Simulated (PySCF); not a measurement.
Gas-phase reaction: SiOF2 + 3 SiHF3 = SiF3OH + SiH2F2 + 2 SiF3

Energies from PySCF, thermal terms from the rigid-rotor harmonic-oscillator model, ideal gas at 1 bar. † marks an energy on the PBE0/def2-TZVP geometry and frequencies; other levels use their own. MP2 and CCSD(T) freeze the core. 6-31G* has spherical d functions here. Open shells (unrestricted): SiF3 (multiplicity 2); the rest are closed-shell singlets. SiOF2, SiF3OH: computed as isolated molecules; such fragments, hydroxides, amides, oligomers or adducts are transient or little studied in the gas. MP2 isn't extrapolated to the basis-set limit; its ΔH°(298 K) is 180.3 kJ in def2-SVP and 189.0 kJ in def2-TZVPP. CCSD(T) isn't extrapolated to the basis-set limit; its ΔH°(298 K) is 178.4 kJ in def2-SVP and 185.8 kJ in def2-TZVPP. The harmonic model lacks anharmonicity and excited electronic states, which grow with temperature; levels with a mode under 35 cm⁻¹ are left out. Internal rotation in SiF3OH is treated as a harmonic vibration of one conformer, which makes the entropy rough.

| level | ΔE electronic, kJ | ΔH°(298 K), kJ | ΔS°(298 K), J/K | ΔG°(800 K), kJ |
|---|---|---|---|---|
| CCSD(T)/def2-TZVPP† | 184 | 186 | 34 | 157 |
| HF/6-31G* | 112 | 112 | 37 | 80 |
| M06-2X/def2-TZVP† | 155 | 157 | 34 | 128 |
| MP2/def2-TZVPP† | 187 | 189 | 34 | 160 |
| PBE0/def2-QZVP† | 147 | 150 | 34 | 121 |
| LDA/def2-TZVP† | 175 | 177 | 34 | 148 |
ΔH° is lowest at HF/6-31G* and highest at MP2/def2-TZVPP†. No reference value is set beside these.
